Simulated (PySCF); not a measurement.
Gas-phase reaction: 3 H₃SiOH + Si₃O₃ ⇌ 6 H₂SiO

Energies from PySCF, thermal terms from the rigid-rotor harmonic-oscillator model, ideal gas at 1 bar. † marks an energy on the PBE0/def2-TZVP geometry and frequencies; other levels use their own. CCSD(T) freezes the core. All species are closed-shell singlets. H₃SiOH, Si₃O₃, H₂SiO: computed as isolated molecules; such fragments, hydroxides, amides, oligomers or adducts are transient or little studied in the gas. CCSD(T) isn't extrapolated to the basis-set limit. Warning, large T1 diagnostic: H₂SiO (CCSD(T)/def2-SVP†).

PBE0/def2-SVP† gives ΔH°(298 K) = 1068 kJ.

Task: What do CCSD(T)/def2-SVP†, M06-2X/def2-TZVP†, PBE0/def2-TZVP give?

Result: CCSD(T)/def2-SVP†: 1004 kJ; M06-2X/def2-TZVP†: 1103 kJ; PBE0/def2-TZVP: 1020 kJ. For scale, ΔH°(298 K) is 1068 kJ at this level, 1053 kJ at ωB97M-V/def2-TZVP†, and runs from -10 to 1127 kJ over the 20 levels computed.
